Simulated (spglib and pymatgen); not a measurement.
Simulated powder pattern, Fe Kα, λ = 1.93735 Å (kinematic, ideal powder, no thermal factors, no anomalous dispersion; the 14 strongest lines at most, above 1 %, up to 2θ = 90°):

```csv
2θ (°),I/Imax (%)
13.58,100
35.79,44
38.37,34
40.41,51
46.24,7.3
47.77,13
47.82,11
52.42,12
54.96,8.7
61.59,25
68.61,8.7
73.75,14
84.94,9.6
86.86,5.6
```

**Question.** To which candidate does the pattern belong?
(A) KV2CrO7, P2/c (No. 13), a = 8.3694 Å, b = 4.9341 Å, c = 6.9786 Å, α = γ = 90.00°, β = 101.72°
(B) K3NdV2O8, P2₁/m (No. 11), a = 7.6859 Å, b = 6.0699 Å, c = 10.0491 Å, α = γ = 90.00°, β = 90.98°
(C) KCr2FeO8, C2/m (No. 12), a = 8.8922 Å, b = 5.5576 Å, c = 7.8826 Å, α = γ = 90.00°, β = 93.90°
(D) KMn2Cr2O10, C2/m (No. 12), a = 9.5943 Å, b = 6.1764 Å, c = 8.2764 Å, α = γ = 90.00°, β = 115.50°

**Answer.** A, KV2CrO7, P2/c (No. 13), a = 8.3694 Å, b = 4.9341 Å, c = 6.9786 Å, α = γ = 90.00°, β = 101.72°

Other candidates: KCr2FeO8, DFT-relaxed, Materials Project mp-558367; K3NdV2O8, DFT-relaxed, Materials Project mp-16799; KMn2Cr2O10, DFT-relaxed, Materials Project mp-1104505.

Structure: Materials Project mp-557215, relaxed with DFT. Analysis: spglib and pymatgen, 0.01 Å.
